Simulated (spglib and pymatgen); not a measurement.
Space group P2₁/c (No. 14); a = 5.9550 Å, b = 6.1441 Å, c = 10.3799 Å, α = γ = 90.00°, β = 124.97°

```json
[
 {"atom": "Sr", "site": "4e", "symmetry": "1", "x": "0.7364", "y": "0.0511", "z": "0.2508"},
 {"atom": "Bi", "site": "2a", "symmetry": "-1", "x": "0.0000", "y": "0.0000", "z": "0.0000"},
 {"atom": "Bi", "site": "2d", "symmetry": "-1", "x": "0.5000", "y": "0.0000", "z": "0.5000"},
 {"atom": "O", "site": "4e", "symmetry": "1", "x": "0.3697", "y": "0.7856", "z": "0.0589"},
 {"atom": "O", "site": "4e", "symmetry": "1", "x": "0.2644", "y": "0.3060", "z": "0.0526"},
 {"atom": "O", "site": "4e", "symmetry": "1", "x": "0.1563", "y": "0.9577", "z": "0.2614"}
]
```

**Question.** Which lines does a powder of this crystal give with Cu Kα radiation (λ = 1.54184 Å)?

**Answer.** Simulated powder pattern, Cu Kα, λ = 1.54184 Å (kinematic, ideal powder, no thermal factors, no anomalous dispersion; the 30 strongest lines at most, above 1 %, up to 2θ = 90°):

```csv
2θ (°),I/Imax (%),hkl
20.77,55,(-1 1 1)
20.89,25,(002)
29.07,48,(020)
29.62,100,(111)
29.63,100,(-1 1 3)
30.01,47,(-2 0 2)
36.07,8.1,(022)
42.27,46,(-2 2 2)
42.51,25,(004)
46.91,11,(-1 3 1)
47.59,7.8,(220)
47.61,8.9,(-2 2 4)
47.76,7.1,(113)
47.78,6.3,(-1 1 5)
51.87,18,(131)
51.88,19,(-1 3 3)
52.33,23,(024)
52.90,12,(202)
52.93,11,(-2 0 6)
53.04,23,(-3 1 1)
53.06,24,(-3 1 5)
61.49,14,(222)
61.52,14,(-2 2 6)
62.37,6.8,(-4 0 4)
68.77,6.4,(-2 4 2)
69.55,7.6,(-3 3 1)
69.57,7.4,(-3 3 5)
69.90,9.4,(115)
69.92,9.6,(-1 1 7)
70.26,7.8,(-4 2 4)
```

The structure is the DFT-relaxed one (GGA, GGA+U or r2SCAN) of Materials Project entry mp-29164. Analysis: spglib and pymatgen, 0.01 Å.
